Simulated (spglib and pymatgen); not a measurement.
Simulated powder pattern, Cu Kα1, λ = 1.54056 Å (kinematic, ideal powder, no thermal factors, no anomalous dispersion; the 14 strongest lines at most, above 1 %, up to 2θ = 90°):

```
2θ (°)  I/Imax (%)
------  ----------
10.35           42
11.48           82
12.94          100
21.69           20
26.71           14
34.15           92
34.91           15
38.36           23
39.53           13
40.05           14
40.79           43
44.21           16
51.82           33
55.44           22
```

Task: Which structure gives this pattern?
A) KGd(NbCl3)6, R3, hexagonal axes (No. 146), a = b = 9.4425 Å, c = 25.8912 Å, α = β = 90.00°, γ = 120.00°
B) K3NaMnCl6, R-3c, hexagonal axes (No. 167), a = b = 12.1880 Å, c = 14.0672 Å, α = β = 90.00°, γ = 120.00°
C) K2Mn(NbCl3)6, R-3, hexagonal axes (No. 148), a = b = 9.3281 Å, c = 25.6264 Å, α = β = 90.00°, γ = 120.00°
D) KY(NbCl3)6, R3, hexagonal axes (No. 146), a = b = 9.4269 Å, c = 25.8268 Å, α = β = 90.00°, γ = 120.00°

Result: C, K2Mn(NbCl3)6, R-3, hexagonal axes (No. 148), a = b = 9.3281 Å, c = 25.6264 Å, α = β = 90.00°, γ = 120.00°

Other candidates: KGd(NbCl3)6, DFT-relaxed, Materials Project mp-1224518; KY(NbCl3)6, DFT-relaxed, Materials Project mp-1223315; K3NaMnCl6, DFT-relaxed, Materials Project mp-1191678.

The structure is the DFT-relaxed one (GGA, GGA+U or r2SCAN) of Materials Project entry mp-570972. Worked out with spglib and pymatgen to 0.01 Å.
